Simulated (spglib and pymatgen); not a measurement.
# DyZn2 in Imma

Space group Imma (No. 74); a = 4.439 Å, b = 7.052 Å, c = 7.487 Å, α = β = γ = 90.00°

```
atom  site  symmetry       x       y       z
----  ----  --------  ------  ------  ------
Dy      4e       mm2  0.0000  0.2500  0.4695
Zn      8h       m..  0.0000  0.5458  0.1660
```

Question: Expand the sites to the full conventional cell.

Answer: 12 atoms, in fractional coordinates:

```tsv
atom	x	y	z
Dy	0.0000	0.2500	0.4695
Dy	0.0000	0.7500	0.5305
Dy	0.5000	0.2500	0.0305
Dy	0.5000	0.7500	0.9695
Zn	0.0000	0.0458	0.8340
Zn	0.0000	0.4542	0.8340
Zn	0.0000	0.5458	0.1660
Zn	0.0000	0.9542	0.1660
Zn	0.5000	0.0458	0.6660
Zn	0.5000	0.4542	0.6660
Zn	0.5000	0.5458	0.3340
Zn	0.5000	0.9542	0.3340
```

Structure: Materials Project mp-570093, relaxed with DFT. By spglib and pymatgen, symprec 0.01 Å.
